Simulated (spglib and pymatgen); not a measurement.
# GeSe: a form to analyse

The cell below is in an arbitrary setting: basis, origin, orientation and order of atoms are not standard.

```
GeSe
1.0
    0.00000     2.80846    -2.80846
   -5.61691     0.00000     0.00000
   -2.80846     2.80846     0.00000
Ge Se
1 1
Direct
  0.38773   0.54960   0.25714
  0.38773   0.04960   0.25714
```

Question: Find the space group, the conventional cell and the occupied Wyckoff positions.

Answer: Cubic, point group m-3m, Pearson symbol cF8, rock salt structure; the primitive cell holds 2 atoms. Sites, in one of the equivalent choices of origin:

Space group Fm-3m (No. 225); a = b = c = 5.617 Å, α = β = γ = 90.00°

```csv
atom,site,symmetry,x,y,z
Ge,4a,m-3m,0.0000,0.0000,0.0000
Se,4b,m-3m,0.5000,0.5000,0.5000
```

Structure: Materials Project mp-10759, relaxed with DFT. Analysis: spglib and pymatgen, 0.01 Å.
